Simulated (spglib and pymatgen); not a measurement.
A powder of NaPrTe2 is cubic.

Simulated powder pattern, Cu Kα, λ = 1.54184 Å (kinematic, ideal powder, no thermal factors, no anomalous dispersion; the 18 strongest lines at most, above 1 %, up to 2θ = 90°):

```
2θ (°)  I/Imax (%)
------  ----------
11.84           22
22.78           12
23.81          7.6
27.56          100
30.09          4.5
36.05          6.4
39.37           76
41.25          6.4
46.53          3.6
48.73           27
50.33          3.8
54.44          3.0
56.90           13
62.09          2.1
64.36           35
65.71          2.2
71.38           25
84.70          8.1
```

**Question.** What lattice and cell parameters give these lines?

**Answer.** With 1/d² = (h² + k² + l²)/a², the values of sin²θ stand in the ratios 3 : 11 : 12 : 16 : 19 : 27 : 32 : 35 : 44 : 48 : 51 : 59 : 64 : 75 : 80 : 83 : 96 : 128. Centring F, a = 12.9466 Å, b = 12.9466 Å, c = 12.9466 Å, α = 90.00°, β = 90.00°, γ = 90.00°. Lines: 11.84° (111), 22.78° (311), 23.81° (222), 27.56° (400), 30.09° (331), 36.05° (511)+(333), 39.37° (440), 41.25° (531), 46.53° (622), 48.73° (444), 50.33° (551)+(711), 54.44° (553)+(731), 56.90° (800), 62.09° (751)+(555), 64.36° (840), 65.71° (911)+(753), 71.38° (844), 84.70° (880). The structure behind the pattern has space group Fd-3m, origin choice 1 (No. 227); the lines alone need not fix it.

The structure is the DFT-relaxed one (GGA, GGA+U or r2SCAN) of Materials Project entry mp-11151. By spglib and pymatgen, symprec 0.01 Å.
